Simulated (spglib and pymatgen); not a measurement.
IrO$_{2}$: a form to analyse

The cell below is in an arbitrary setting: basis, origin, orientation and order of atoms are not standard.

```yaml
crystal:
  lattice:
    - [4.90337, 4.90337, 4.90337]
    - [0.00000, 0.00000, 4.90337]
    - [4.90337, 0.00000, 4.90337]
  atoms:
    - { symbol: Ir, position: [0.09215, 0.02472, 0.03788] }
    - { symbol: Ir, position: [0.59215, 0.52472, 0.53788] }
    - { symbol: Ir, position: [0.59215, 0.52472, 0.03788] }
    - { symbol: Ir, position: [0.09215, 0.02472, 0.53788] }
    - { symbol: O, position: [0.74228, 0.72446, 0.03788] }
    - { symbol: O, position: [0.44202, 0.32498, 0.03788] }
    - { symbol: O, position: [0.44202, 0.02472, 0.53788] }
    - { symbol: O, position: [0.94202, 0.22446, 0.83814] }
    - { symbol: O, position: [0.94202, 0.52472, 0.33814] }
    - { symbol: O, position: [0.24228, 0.82498, 0.23762] }
    - { symbol: O, position: [0.74228, 0.02472, 0.53788] }
    - { symbol: O, position: [0.24228, 0.52472, 0.73762] }
```

**Question.** Reduce this cell to its standard setting and name the space group.

**Answer.** Cubic, point group m-3, Pearson symbol cP12; the primitive cell holds 12 atoms. Sites, in one of the equivalent choices of origin:

Space group Pa-3 (No. 205); a = b = c = 4.9034 Å, α = β = γ = 90.00°

| atom | site | symmetry | x | y | z |
|---|---|---|---|---|---|
| Ir | 4a | .-3. | 0.0000 | 0.0000 | 0.0000 |
| O | 8c | .3. | 0.3499 | 0.3499 | 0.3499 |

The structure is the DFT-relaxed one (GGA, GGA+U or r2SCAN) of Materials Project entry mp-1095353. Worked out with spglib and pymatgen to 0.01 Å.
